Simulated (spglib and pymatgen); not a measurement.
BaV6O11: one structure

The cell below is in an arbitrary setting: basis, origin, orientation and order of atoms are not standard.

```yaml
crystal:
  lattice:
    - [5.93164, 0.00000, -13.59201]
    - [-2.96582, 5.13695, -13.59201]
    - [-2.96582, 5.13695, 0.00000]
  atoms:
    - { symbol: Ba, position: [0.96056, 0.69281, 0.36442] }
    - { symbol: Ba, position: [0.29389, 0.85948, 0.86442] }
    - { symbol: O, position: [0.45297, 0.52589, 0.51617] }
    - { symbol: O, position: [0.27792, 0.54614, 0.66977] }
    - { symbol: O, position: [0.47887, 0.17189, 0.36702] }
    - { symbol: O, position: [0.96056, 0.35751, 0.69972] }
    - { symbol: O, position: [0.97652, 0.34754, 0.21767] }
    - { symbol: O, position: [0.29389, 0.52418, 0.19972] }
    - { symbol: O, position: [0.80147, 0.67739, 0.53892] }
    - { symbol: O, position: [0.96056, 0.02491, 0.03232] }
    - { symbol: O, position: [0.77557, 0.37519, 0.31207] }
    - { symbol: O, position: [0.27872, 0.20014, 0.01617] }
    - { symbol: O, position: [0.80187, 0.02219, 0.19372] }
    - { symbol: O, position: [0.77557, 0.37519, 0.86702] }
    - { symbol: O, position: [0.45297, 0.52589, 0.03892] }
    - { symbol: O, position: [0.29389, 0.19158, 0.53232] }
    - { symbol: O, position: [0.33052, 0.82024, 0.42197] }
    - { symbol: O, position: [0.97572, 0.00314, 0.56167] }
    - { symbol: O, position: [0.80187, 0.02219, 0.71767] }
    - { symbol: O, position: [0.92392, 0.72684, 0.81207] }
    - { symbol: O, position: [0.80147, 0.67739, 0.06167] }
    - { symbol: O, position: [0.45257, 0.87149, 0.69372] }
    - { symbol: O, position: [0.45257, 0.87149, 0.16977] }
    - { symbol: O, position: [0.47887, 0.17189, 0.92197] }
    - { symbol: V, position: [0.29389, 0.35418, 0.36972] }
    - { symbol: V, position: [0.96056, 0.18751, 0.86972] }
    - { symbol: V, position: [0.12722, 0.27424, 0.11632] }
    - { symbol: V, position: [0.62722, 0.12814, 0.26242] }
    - { symbol: V, position: [0.62722, 0.92054, 0.47002] }
    - { symbol: V, position: [0.12722, 0.77424, 0.11632] }
    - { symbol: V, position: [0.12722, 0.77424, 0.61632] }
    - { symbol: V, position: [0.12722, 0.27424, 0.61632] }
    - { symbol: V, position: [0.62722, 0.62814, 0.76242] }
    - { symbol: V, position: [0.62722, 0.77424, 0.11632] }
    - { symbol: V, position: [0.62722, 0.27424, 0.61632] }
    - { symbol: V, position: [0.62722, 0.42054, 0.97002] }
```

Question: Reduce this cell to its standard setting and name the space group.

Answer: Hexagonal, point group 6mm, Pearson symbol hP36; the primitive cell holds 36 atoms. Sites, in one of the equivalent choices of origin:

Space group P6₃mc (No. 186); a = b = 5.9316 Å, c = 13.5920 Å, α = β = 90.00°, γ = 120.00°

```json
[
 {"atom": "Ba", "site": "2b", "symmetry": "3m.", "x": "0.3333", "y": "0.6667", "z": "0.2505"},
 {"atom": "V", "site": "6c", "symmetry": ".m.", "x": "0.5000", "y": "0.5000", "z": "0.0024"},
 {"atom": "V", "site": "2b", "symmetry": "3m.", "x": "0.6667", "y": "0.3333", "z": "0.2558"},
 {"atom": "V", "site": "2a", "symmetry": "3m.", "x": "0.0000", "y": "0.0000", "z": "0.3561"},
 {"atom": "V", "site": "2a", "symmetry": "3m.", "x": "0.0000", "y": "0.0000", "z": "0.1485"},
 {"atom": "O", "site": "6c", "symmetry": ".m.", "x": "0.1743", "y": "0.3485", "z": "0.4250"},
 {"atom": "O", "site": "6c", "symmetry": ".m.", "x": "0.1747", "y": "0.3493", "z": "0.0798"},
 {"atom": "O", "site": "6c", "symmetry": ".m.", "x": "0.2967", "y": "0.1484", "z": "0.2531"},
 {"atom": "O", "site": "2b", "symmetry": "3m.", "x": "0.6667", "y": "0.3333", "z": "0.4184"},
 {"atom": "O", "site": "2b", "symmetry": "3m.", "x": "0.6667", "y": "0.3333", "z": "0.0858"}
]
```

Coordinates from mp-1197031 of the Materials Project (computed, not measured). Worked out with spglib and pymatgen to 0.01 Å.
